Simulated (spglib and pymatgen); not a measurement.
## Tb$_{4}$MgRh in F-43m

```cif
data_Mg16Rh16Tb64
_chemical_formula_sum 'Tb64 Mg16 Rh16'
_space_group_name_H-M_alt 'F-43m'
_space_group_IT_number 216
_space_group_name_Hall 'F -4 2 3'
_cell_length_a 13.71992
_cell_length_b 13.71992
_cell_length_c 13.71992
_cell_angle_alpha 90.000
_cell_angle_beta 90.000
_cell_angle_gamma 90.000
loop_
_atom_site_label
_atom_site_type_symbol
_atom_site_symmetry_multiplicity
_atom_site_Wyckoff_symbol
_atom_site_fract_x
_atom_site_fract_y
_atom_site_fract_z
_atom_site_occupancy
Tb1 Tb 16 e 0.59636 0.59636 0.59636 1
Tb2 Tb 24 g 0.06266 0.25000 0.25000 1
Tb3 Tb 24 f 0.00000 0.00000 0.18582 1
Mg1 Mg 16 e 0.82919 0.82919 0.82919 1
Rh1 Rh 16 e 0.39186 0.39186 0.39186 1
```

**Question.** How many optical modes are there at Γ, of which symmetry, and which show in IR and Raman spectra?

**Answer.** Point group -43m, 24 atoms in the primitive cell, 72 modes. Γ = 5A1 + 5E + 7T1 + 12T2. Acoustic: T2. IR active: 11T2. Raman active: 5A1 + 5E + 11T2. Silent: 7T1. (Labels as in phonopy's character tables, standard setting.)

Structure: Materials Project mp-1208478, relaxed with DFT. By spglib and pymatgen, symprec 0.01 Å.
